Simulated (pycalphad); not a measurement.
An equivalent pycalphad script:

```python
from pycalphad import Database, equilibrium, calculate, variables as v
import numpy as np
db = Database('COST507.tdb')
comps = ['MG', 'CU', 'VA']
phases = ['CUMG2', 'FCC_A1', 'HCP_A3', 'LAVES_C15', 'LIQUID']
eq = equilibrium(db, comps, phases, {v.X('CU'): 0.148, v.T: np.arange(1050, 349, -20), v.P: 101325, v.N: 1}, output=['HM', 'SM'])
```

CALPHAD calculation (pycalphad, COST 507 light-alloy database (1999)), 1 atm. The data set is of 1999 and partly superseded. Amounts are mole fractions of atoms. Diffusion is slow at the low end, where real alloys seldom reach equilibrium.

Results at three of the temperatures:

```
T = 910.00 K, P = 101325 Pa, N = 1 mol of atoms
G = -46366 J/mol, H = 22366 J/mol, S = 75.53 J/(mol K)  (SER reference)
chemical potentials (J/mol): Mg -41913, Cu -72000
phase             fraction      x(Mg)      x(Cu)
LIQUID              1.0000     0.8520     0.1480
```

```
T = 770.00 K, P = 101325 Pa, N = 1 mol of atoms
G = -36158 J/mol, H = 17668 J/mol, S = 69.90 J/(mol K)  (SER reference)
chemical potentials (J/mol): Mg -31993, Cu -60130
phase             fraction      x(Mg)      x(Cu)
LIQUID              0.9659     0.8468     0.1532
HCP_A3              0.0341     0.9995   0.000481
```

```
T = 430.00 K, P = 101325 Pa, N = 1 mol of atoms
G = -18845 J/mol, H = -856 J/mol, S = 41.84 J/(mol K)  (SER reference)
chemical potentials (J/mol): Mg -14700, Cu -42710
phase             fraction      x(Mg)      x(Cu)
HCP_A3              0.5560     1.0000   9.14e-07
CUMG2               0.4440     0.6667     0.3333
```

Changes of the phase set, refined by bisection:

```json
[
 {"T (K)": "776.4", "phases above": "liquid", "phases below": "hcp + liquid"},
 {"T (K)": "759.7", "phases above": "hcp + liquid", "phases below": "CUMG2 + hcp"}
]
```

Database names, with the compositions (at.%) that they take in these runs: CUMG2: Mg 67 Cu 33. HCP_A3 is hcp.
